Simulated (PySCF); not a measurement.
Gas-phase reaction: 3 SbF5 + 2 Sb → 5 SbF3

Computed with PySCF and rigid-rotor harmonic-oscillator thermochemistry at 1 bar. † marks an energy on the PBE0/def2-TZVP geometry and frequencies; other levels use their own. Open shells (unrestricted): Sb (multiplicity 4); the rest are closed-shell singlets. Sb: scalar-relativistic def2 core potential, no spin-orbit coupling.

M06-2X/def2-TZVP† gives ΔH°(298 K) = -777 kJ.

Task: What do PBE/def2-TZVP†, PBE0/def2-SVP†, PBE/def2-SVP give?

Result: PBE/def2-TZVP†: -1018 kJ; PBE0/def2-SVP†: -914 kJ; PBE/def2-SVP: -956 kJ. For scale, ΔH°(298 K) is -777 kJ at this level, -947 kJ at ωB97M-V/def2-TZVP†, and runs from -1115 to -644 kJ over the 17 levels computed.
